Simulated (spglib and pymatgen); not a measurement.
Space group Pm (No. 6); a = 8.088 Å, b = 4.991 Å, c = 9.241 Å, α = 90.00°, β = 90.46°, γ = 90.00°

| atom | site | symmetry | x | y | z |
|---|---|---|---|---|---|
| Sr | 1a | m | 0.4768 | 0.0000 | 0.8233 |
| Sr | 1a | m | 0.9786 | 0.0000 | 0.6828 |
| Sr | 1b | m | 0.5242 | 0.5000 | 0.1737 |
| Sr | 1b | m | 0.0171 | 0.5000 | 0.3206 |
| Sr | 1a | m | 0.3482 | 0.0000 | 0.4239 |
| Ca | 1a | m | 0.8539 | 0.0000 | 0.0724 |
| Ca | 1b | m | 0.6502 | 0.5000 | 0.5757 |
| Ca | 1b | m | 0.1467 | 0.5000 | 0.9266 |
| Si | 1a | m | 0.2308 | 0.0000 | 0.0966 |
| Si | 1a | m | 0.7426 | 0.0000 | 0.3943 |
| Si | 1b | m | 0.7664 | 0.5000 | 0.8959 |
| Si | 1b | m | 0.2647 | 0.5000 | 0.6141 |

Question: Do the factor-group analysis of the Γ-point phonons.

Answer: Point group m, 12 atoms in the primitive cell, 36 modes. Γ = 24A' + 12A''. Acoustic: 2A' + A''. IR active: 22A' + 11A''. Raman active: 22A' + 11A''. Silent: none. (Labels as in phonopy's character tables, standard setting.)

Structure: Materials Project mp-1218334, relaxed with DFT. Worked out with spglib and pymatgen to 0.01 Å.
